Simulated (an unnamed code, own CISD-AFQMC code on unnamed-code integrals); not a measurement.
CHNO, SMILES `N#CO` (charge 0, multiplicity 1).

Cartesian coordinates (Å):
```xyz
4

N      1.5875     0.1308    -0.3177
C      0.4742    -0.0940    -0.1206
O     -0.7561    -0.4144     0.0997
H     -1.3056     0.3776     0.1664
```
Charge 0, spin multiplicity 1.

Frozen-core correlation energies in cc-pVDZ at a geometry from PBE0-D3(BJ)/def2-TZVP, on an HF energy of -167.74101 Ha (<S^2> = 0.00). Wave-function levels are from the unnamed code, the walk from an own CISD-AFQMC code on the unnamed code integrals (time step 0.005/Ha, trial state from CCSD amplitudes, largest double 0.09).

```tsv
level	correlation energy (mHa)
MP2	-463.1
CCSD	-471.4
CCSD(T)	-487.9
CCSDT(Q)	-490.2
```

Task: What correlation energy does phaseless AFQMC give, and where does it lie among these levels?

Result: -489.9 ± 0.4 mHa (one standard error). AFQMC minus each level: MP2 -26.8 mHa, CCSD -18.5 mHa, CCSD(T) -2.0 mHa, CCSDT(Q) +0.2 mHa.
